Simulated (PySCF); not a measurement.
Gas-phase reaction: AlCl2NH2 + AlH3.NH3 → Al2H6 + 2 Cl + N2H2

Method: PySCF energies plus ideal-gas RRHO corrections (1 bar). † marks an energy on the PBE0/def2-TZVP geometry and frequencies; other levels use their own. MP2 and CCSD(T) freeze the core. 6-31G* has spherical d functions here. Open shells (unrestricted): Cl (multiplicity 2, electronic degeneracy 6); the rest are closed-shell singlets. Spin-orbit splitting is ignored; it lowers the true energy and changes the entropy of Cl. B3LYP is the form with VWN-RPA correlation. Adducts (AlH3.NH3) have no counterpoise correction, and HF, PBE, BLYP, B3LYP and PBE0 lack dispersion. AlCl2NH2, AlH3.NH3, Al2H6: computed as isolated molecules; such fragments, hydroxides, amides, oligomers or adducts are transient or little studied in the gas. MP2 isn't extrapolated to the basis-set limit; its ΔH°(298 K) is 1055.7 kJ in def2-SVP and 1118.8 kJ in def2-TZVPP. CCSD(T) isn't extrapolated to the basis-set limit; its ΔH°(298 K) is 993.0 kJ in def2-SVP and 1050.6 kJ in def2-TZVPP. The harmonic model lacks anharmonicity and excited electronic states, which grow with temperature; levels with a mode under 35 cm⁻¹ are left out.

```json
[
 {"level": "B3LYP/def2-TZVP†", "ΔE electronic, kJ": "1069", "ΔH°(298 K), kJ": "1032", "ΔS°(298 K), J/K": "237", "ΔG°(1800 K), kJ": "610"},
 {"level": "CCSD(T)/def2-SVP†", "ΔE electronic, kJ": "1030", "ΔH°(298 K), kJ": "993", "ΔS°(298 K), J/K": "237", "ΔG°(1800 K), kJ": "571"},
 {"level": "CCSD(T)/def2-TZVPP†", "ΔE electronic, kJ": "1088", "ΔH°(298 K), kJ": "1051", "ΔS°(298 K), J/K": "237", "ΔG°(1800 K), kJ": "629"},
 {"level": "HF/6-31G*", "ΔE electronic, kJ": "931", "ΔH°(298 K), kJ": "893", "ΔS°(298 K), J/K": "238", "ΔG°(1800 K), kJ": "469"},
 {"level": "MP2/def2-SVP†", "ΔE electronic, kJ": "1093", "ΔH°(298 K), kJ": "1056", "ΔS°(298 K), J/K": "237", "ΔG°(1800 K), kJ": "634"},
 {"level": "PBE0/def2-SVP†", "ΔE electronic, kJ": "1102", "ΔH°(298 K), kJ": "1065", "ΔS°(298 K), J/K": "237", "ΔG°(1800 K), kJ": "643"},
 {"level": "PBE0/def2-TZVP", "ΔE electronic, kJ": "1105", "ΔH°(298 K), kJ": "1068", "ΔS°(298 K), J/K": "237", "ΔG°(1800 K), kJ": "646"},
 {"level": "r2SCAN/def2-TZVP†", "ΔE electronic, kJ": "1124", "ΔH°(298 K), kJ": "1087", "ΔS°(298 K), J/K": "237", "ΔG°(1800 K), kJ": "665"},
 {"level": "LDA/def2-TZVP†", "ΔE electronic, kJ": "1216", "ΔH°(298 K), kJ": "1179", "ΔS°(298 K), J/K": "237", "ΔG°(1800 K), kJ": "757"},
 {"level": "ωB97M-V/def2-TZVP†", "ΔE electronic, kJ": "1118", "ΔH°(298 K), kJ": "1081", "ΔS°(298 K), J/K": "237", "ΔG°(1800 K), kJ": "659"}
]
```
ΔH° is lowest at HF/6-31G* and highest at LDA/def2-TZVP†. No reference value is set beside these.
